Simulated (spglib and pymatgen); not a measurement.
This cell was written in a non-standard basis with a shifted origin.

```yaml
crystal:
  lattice:
    - [-13.74367, 4.45250, 16.17270]
    - [0.00000, 4.45250, 16.17270]
    - [-13.74367, 4.45250, 0.00000]
  atoms:
    - { symbol: Ba, position: [0.59514, 0.81892, 0.72642] }
    - { symbol: Ba, position: [0.93448, 0.31892, 0.88708] }
    - { symbol: Ba, position: [0.95730, 0.79610, 0.88708] }
    - { symbol: Ba, position: [0.61796, 0.29610, 0.72642] }
    - { symbol: Er, position: [0.35771, 0.61605, 0.66672] }
    - { symbol: Er, position: [0.19473, 0.99897, 0.94678] }
    - { symbol: Er, position: [0.97479, 0.49897, 0.66672] }
    - { symbol: Er, position: [0.57765, 0.11605, 0.94678] }
    - { symbol: Er, position: [0.51039, 0.47657, 0.15352] }
    - { symbol: Er, position: [0.70393, 0.97657, 0.45998] }
    - { symbol: Er, position: [0.84851, 0.63845, 0.15352] }
    - { symbol: Er, position: [0.04205, 0.13845, 0.45998] }
    - { symbol: Te, position: [0.17953, 0.93218, 0.52877] }
    - { symbol: Te, position: [0.57214, 0.85328, 0.21506] }
    - { symbol: Te, position: [0.98030, 0.76174, 0.39844] }
    - { symbol: Te, position: [0.04018, 0.96821, 0.13209] }
    - { symbol: Te, position: [0.28297, 0.08505, 0.77246] }
    - { symbol: Te, position: [0.71439, 0.58505, 0.84104] }
    - { symbol: Te, position: [0.36158, 0.14681, 0.13209] }
    - { symbol: Te, position: [0.51226, 0.64681, 0.48141] }
    - { symbol: Te, position: [0.19086, 0.46821, 0.48141] }
    - { symbol: Te, position: [0.42887, 0.18284, 0.52877] }
    - { symbol: Te, position: [0.12357, 0.43218, 0.08473] }
    - { symbol: Te, position: [0.26947, 0.52997, 0.84104] }
    - { symbol: Te, position: [0.37291, 0.68284, 0.08473] }
    - { symbol: Te, position: [0.88876, 0.35328, 0.39844] }
    - { symbol: Te, position: [0.66368, 0.26174, 0.21506] }
    - { symbol: Te, position: [0.83805, 0.02997, 0.77246] }
```

Q: Find the space group, the conventional cell and the occupied Wyckoff positions.

A: Orthorhombic, point group mmm, Pearson symbol oP28; the primitive cell holds 28 atoms. Sites, in one of the equivalent choices of origin:

Space group Pnma (No. 62); a = 13.7437 Å, b = 4.4525 Å, c = 16.1727 Å, α = β = γ = 90.00°

```csv
atom,site,symmetry,x,y,z
Ba,4c,.m.,0.2386,0.2500,0.6697
Er,4c,.m.,0.0809,0.2500,0.4032
Er,4c,.m.,0.0585,0.2500,0.8900
Te,4c,.m.,0.0275,0.7500,0.2843
Te,4c,.m.,0.3747,0.2500,0.0280
Te,4c,.m.,0.2958,0.2500,0.3417
Te,4c,.m.,0.0893,0.2500,0.0753
```

Coordinates from mp-17928 of the Materials Project (computed, not measured). Analysis: spglib and pymatgen, 0.01 Å.
